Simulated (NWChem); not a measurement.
Molecule: CH₅FO₂Si; SMILES OC[Si@H](O)F

```xyz
10

O     -0.0067    -2.1778     0.0148
C     -0.8490    -1.0659    -0.2135
Si     0.0008     0.4984     0.3641
O     -0.7585     1.8054    -0.2967
F      1.5180     0.3639    -0.2290
H      0.8346    -2.0000    -0.4216
H     -1.1543    -0.9638    -1.2756
H     -1.7810    -1.2331     0.3511
H      0.1614     0.6338     1.8365
H     -0.5175     2.6844     0.0089
```
Atoms are numbered in this order, from 1.

Results from NWChem. Pople sets run with spherical d functions. The geometry was optimised at PBE0/def2-SVP. B3LYP is NWChem's, with the RPA form of VWN correlation. Vertical excitations in the gas phase; the lowest state need not have the same character in each row.

**Question.** Among these, which level gives the lowest value of “lowest excitation, singlet (eV)”?
A) PBE/6-31+G*, full TDDFT
B) PBE0/6-31+G*, full TDDFT
C) B3LYP/6-31+G*, full TDDFT

**Answer.** A, PBE/6-31+G*, full TDDFT. Values: PBE/6-31+G*, full TDDFT 5.29; B3LYP/6-31+G*, full TDDFT 6.14; PBE0/6-31+G*, full TDDFT 6.36
